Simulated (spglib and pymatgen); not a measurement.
Sr2HfSnO6 in Fm-3m

Space group Fm-3m (No. 225); a = b = c = 8.247 Å, α = β = γ = 90.00°

```
atom  site  symmetry       x       y       z
----  ----  --------  ------  ------  ------
Sr      8c      -43m  0.2500  0.2500  0.2500
Hf      4a      m-3m  0.0000  0.0000  0.0000
Sn      4b      m-3m  0.5000  0.5000  0.5000
O      24e      4m.m  0.0000  0.0000  0.2500
```

Describe the stacking of atomic layers parallel to (111) and the surface mesh of an ideal cut.

Surface mesh 5.831 Å × 5.831 Å, angle 120.0°, area 29.45 Å². The stacking repeats (up to a lateral shift) every 4.761 Å. Layers (atoms within 0.1 Å grouped), per mesh:

```csv
layer,height (Å),atoms,formal charge,gap to next (Å)
1,0.00,Sr O3,-4,1.19
2,1.19,Hf,+4,1.19
3,2.38,O3 Sr,-4,1.19
4,3.57,Sn,+4,1.19
```

With formal charges Sr +2, Hf +4, Sn +4, O -2: every repeat unit of whole layers carries a dipole, Tasker type III (polar); the ideal cut needs charge compensation.

The structure is the DFT-relaxed one (GGA, GGA+U or r2SCAN) of Materials Project entry mp-1520511. By spglib and pymatgen, symprec 0.01 Å.
